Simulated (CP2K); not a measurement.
Consider 2-isocyanooxazole at its PBE geometry (Å).

```xyz
9

C     3.3131   -0.4485    0.0608
N     2.1325   -0.3195    0.0084
C     0.7850   -0.1860   -0.0633
N    -0.0551   -0.8594   -0.8002
C    -1.2905   -0.3135   -0.4692
C    -1.1239    0.6723    0.4579
O     0.2233    0.7732    0.7387
H    -2.2080   -0.6715   -0.9227
H    -1.7764    1.3529    0.9895
```

Method: CP2K XAS_TDP, all-electron GAPW, PBEh(45%), aug-cc-pVDZ, TDA, GW2X-corrected core level, no relativity.

Q: Where do the C K-edge lines lie, and how strong are they?

Leading lines: C1 288.67 eV, C3 289.59 eV, C5 288.38 eV and C6 288.47 eV. The leading line of an atom is its first one with 35 % of the strongest within 2.5 eV of its lowest line over the strength cut. Core ionisation energies at this level: C3 296.09, C5 293.46, C1 295.60 and C6 294.25 eV.

The first six lines of each atom with a strength over 0.0015:

```tsv
atom	energy (eV)	states	strength, one atom	above the computed threshold
C1 (bonded to N)	288.67	1	0.0659	
	288.86	1	0.0729	
	294.38	1	0.0019	
	295.22	1	0.0024	
	295.23	1	0.0036	
	295.56	1	0.0022	
C3 (bonded to 2 N and O)	289.59	1	0.0525	
	292.84	1	0.0152	
	294.65	1	0.0155	
	295.02	1	0.0027	
	295.43	1	0.0028	
	295.48	1	0.0113	
C5 (bonded to C, N and H)	288.38	1	0.0493	
	289.74	1	0.0066	
	291.31	1	0.0109	
	292.07	1	0.0052	
	292.35	1	0.0044	
	292.81	1	0.0026	
C6 (bonded to C, O and H)	288.47	1	0.0504	
	291.54	1	0.0042	
	291.81	1	0.0271	
	292.14	1	0.0130	
	293.01	1	0.0020	
	293.20	1	0.0020
```

Lines are vertical, at one geometry, with no vibrational structure. GW2X ionisation energies and lines can be off by 1 to 2 eV either way, and a good line position may hide errors that cancel. These values hold no scalar relativity, about 0.1 eV for C 1s. Rydberg lines, and the discretised continuum above threshold, depend on the basis and the box.

The run (CP2K, core-level spectrum, PBEh(45%), all-electron, C4H2N2O, 9 atoms, basis aug-cc-pVDZ) took 36 s on 2 threads of Arm Neoverse V2, shared host.

[Banner, clock and machine lines of the logs are left out without a mark of their own.]

[Logs are printed without paths, hosts, clocks, repeated set-up lines and the standing remarks that a program may print on its own settings, such as how far it seeks lower states.]

[Hosts, paths, dates, database ids (printed as entryN), source tags and the programs' standing remarks are cut or masked in the printed files.]
